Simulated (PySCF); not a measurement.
C3H6F2, SMILES FC(CC)F. Heavy atoms are numbered as in [CH3:1][CH2:2][CH:3]([F:4])[F:5]. Hydrogens are named by the atom that carries them.

Geometry: B3LYP-D3(BJ)/def2-SVP. Other conformers were not sampled.

Method: PBE/def2-TZVP in PySCF.

Atomic charges (e), one atom of each kind:

| atom | IAO | Mulliken |
|---|---|---|
| C1 (CH3) | -0.43 | -0.39 |
| C2 (CH2) | … | -0.15 |
| C3 (CH) | … | 0.23 |
| F4 | -0.30 | -0.18 |
| H on C1 | 0.15 | 0.13 |
| H on C2 | … | 0.10 |
| H on C3 | 0.14 | 0.07 |

Fill in the missing entries. (An estimate is asked for; the answer gives what the named calculation found.)


- C2 (CH2), IAO: -0.29
- C3 (CH), IAO: 0.43
- H on C2, IAO: 0.15

Computed Mayer and Wiberg (Löwdin basis) orders of the bonds:
```csv
bond,Mayer,Wiberg
C1–C2,1.01,1.29
C2–C3,1.00,1.24
C3–F4,1.10,1.72
C3–F5,1.10,1.72
```
